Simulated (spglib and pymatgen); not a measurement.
```
CELL_PARAMETERS angstrom
      5.22410    -5.37976     0.00000
      5.22410     5.37976     0.00000
     -4.63023     0.00000     8.78294
ATOMIC_POSITIONS crystal
  K  0.76930 0.52650 0.51100
  K  0.23070 0.47350 0.48900
  K  0.47350 0.23070 0.98900
  K  0.52650 0.76930 0.01100
  Ca 0.63030 0.36970 0.75000
  Ca 0.36970 0.63030 0.25000
  Ca 0.77830 0.01610 0.52210
  Ca 0.22170 0.98390 0.47790
  Ca 0.98390 0.22170 0.97790
  Ca 0.01610 0.77830 0.02210
  Si 0.42410 0.14750 0.29240
  Si 0.57590 0.85250 0.70760
  Si 0.85250 0.57590 0.20760
  Si 0.14750 0.42410 0.79240
  Si 0.84070 0.15930 0.25000
  Si 0.15930 0.84070 0.75000
  O  0.31040 0.31980 0.73340
  O  0.68960 0.68020 0.26660
  O  0.68020 0.68960 0.76660
  O  0.31980 0.31040 0.23340
  O  0.88020 0.38500 0.26310
  O  0.11980 0.61500 0.73690
  O  0.61500 0.11980 0.23690
  O  0.38500 0.88020 0.76310
  O  0.50630 0.21290 0.48090
  O  0.49370 0.78710 0.51910
  O  0.78710 0.49370 0.01910
  O  0.21290 0.50630 0.98090
  O  0.93380 0.30380 0.72710
  O  0.06620 0.69620 0.27290
  O  0.69620 0.06620 0.77290
  O  0.30380 0.93380 0.22710
  O  0.86060 0.02820 0.09240
  O  0.13940 0.97180 0.90760
  O  0.97180 0.13940 0.40760
  O  0.02820 0.86060 0.59240
```

Problem. Determine the space group and list the independent atoms.

Solution. Monoclinic, point group 2/m, Pearson symbol mS72; the primitive cell holds 36 atoms. Sites, in one of the equivalent choices of origin:

Space group C2/c (No. 15); a = 10.4482 Å, b = 10.7595 Å, c = 9.9287 Å, α = γ = 90.00°, β = 117.80°

| atom | site | symmetry | x | y | z |
|---|---|---|---|---|---|
| K | 8f | 1 | 0.1479 | 0.6214 | 0.0110 |
| Ca | 4e | 2 | 0.0000 | 0.6303 | 0.2500 |
| Ca | 8f | 1 | 0.3972 | 0.3811 | 0.0221 |
| Si | 8f | 1 | 0.2142 | 0.3617 | 0.2076 |
| Si | 4e | 2 | 0.0000 | 0.1593 | 0.2500 |
| O | 8f | 1 | 0.1849 | 0.4953 | 0.2666 |
| O | 8f | 1 | 0.1326 | 0.2524 | 0.2631 |
| O | 8f | 1 | 0.1404 | 0.3533 | 0.0191 |
| O | 8f | 1 | 0.3812 | 0.3150 | 0.2729 |
| O | 8f | 1 | 0.0556 | 0.0838 | 0.4076 |

The structure is the DFT-relaxed one (GGA, GGA+U or r2SCAN) of Materials Project entry mp-1019745. By spglib and pymatgen, symprec 0.01 Å.
